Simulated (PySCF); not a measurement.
Input for PySCF: R-HF/STO-3G on CH6NOP (a complex), monomers drawn apart or pushed together.

```python
from pyscf import gto, scf, dft, mp
from pyscf.data.elements import chemcore

mol = gto.M(
    atom='''
    P     0.16397396    0.56537248   -0.26263682
    H     1.43979831    0.92575185   -0.75946800
    H     0.14944184   -0.69933217   -0.89887504
    H    -0.54722378    1.21843160   -1.29842218
    N    -0.56133426    0.57733887    4.45073460
    C     0.20971150   -0.28401221    5.15359783
    O     0.17301647   -0.43892894    6.35455176
    H    -1.23092391    1.14832333    4.94067907
    H    -0.47667195    0.65106137    3.44843542
    H     0.90043428   -0.85156925    4.50229914
    ''',
    basis='sto-3g',
    charge=0, spin=0, verbose=3, max_memory=1800)
mf = scf.RHF(mol)
mf.conv_tol = 1e-8
mf.max_cycle = 100
mf.kernel()
if not mf.converged:
    mf = mf.newton().run(mf.mo_coeff, mf.mo_occ)
```

### Question
Predict the final total energy.

### Answer
-505.3201 hartree.
